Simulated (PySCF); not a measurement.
C2H2, SMILES [C]=C (connectivity only; charge and spin as stated), neutral, multiplicity 1.

Geometry optimised at PBE0-D3(BJ)/def2-TZVPD. The isomer is the one that the SMILES or the coordinates give; other isomers of the formula were not compared.

Two levels are set side by side: PBE/def2-TZVPD (PySCF) and CAM-B3LYP/def2-TZVPD (PySCF). Same geometry, gas phase. Differences are taken from unrounded values.

```tsv
quantity	CAM-B3LYP	PBE	PBE minus CAM-B3LYP
orbital gap (eV)	8.60	2.97	-5.63
highest occupied level (eV)	-10.07	-6.96	3.11
lowest empty level (eV)	-1.48	-4.00	-2.52
dipole moment (D)	2.51	2.58	0.07
mean polarisability (bohr³)	24.2	24.9	0.7
```

Without exact exchange PBE keeps part of each electron's self-repulsion, which lifts occupied levels and narrows the gap. Differences between two approximate levels are no errors against the true value.

Rough cost on one machine, each run with all the roots and properties that it gave: CAM-B3LYP against PBE within a factor of 2.
